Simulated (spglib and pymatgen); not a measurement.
# CoMoP2: one structure

```yaml
crystal:
  lattice:
    - [3.29414, 0.00000, 0.00000]
    - [-1.64707, 2.85281, 0.00000]
    - [0.00000, 0.00000, 11.10635]
  atoms:
    - { symbol: Co, position: [0.00000, 0.00000, 0.00000] }
    - { symbol: Co, position: [0.00000, 0.00000, 0.50000] }
    - { symbol: Mo, position: [0.00000, 0.00000, 0.25000] }
    - { symbol: Mo, position: [0.00000, 0.00000, 0.75000] }
    - { symbol: P, position: [0.33333, 0.66667, 0.10881] }
    - { symbol: P, position: [0.66667, 0.33333, 0.89119] }
    - { symbol: P, position: [0.66667, 0.33333, 0.60881] }
    - { symbol: P, position: [0.33333, 0.66667, 0.39119] }
```

Question: Compute the reciprocal basis b1, b2, b3 (a_i·b_j = 2π δ_ij).

Answer: rows in 1/Å:
```
1.9074  1.1012  0.0000
0.0000  2.2025  0.0000
0.0000  0.0000  0.5657
```

Zone volume 2.377 Å⁻³.

Question: How many irreducible k-points remain of a Γ-centred 12×12×4 mesh, with time reversal?

Answer: 57 of 576.

Question: Which high-symmetry points and path would a band plot use?

Answer: One answer among several that fit: the path of Hinuma et al. (seekpath, lattice type hP2): Γ–M, M–K, K–Γ, Γ–A, A–L, L–H, H–A, L–M, H–K.

| point | k1 | k2 | k3 |
|---|---|---|---|
| Γ | 0.0000 | 0.0000 | 0.0000 |
| M | 0.5000 | 0.0000 | 0.0000 |
| K | 0.3333 | 0.3333 | 0.0000 |
| A | 0.0000 | 0.0000 | 0.5000 |
| L | 0.5000 | 0.0000 | 0.5000 |
| H | 0.3333 | 0.3333 | 0.5000 |

The structure is the DFT-relaxed one (GGA, GGA+U or r2SCAN) of Materials Project entry mp-1025557. Analysis: spglib and pymatgen, 0.01 Å.
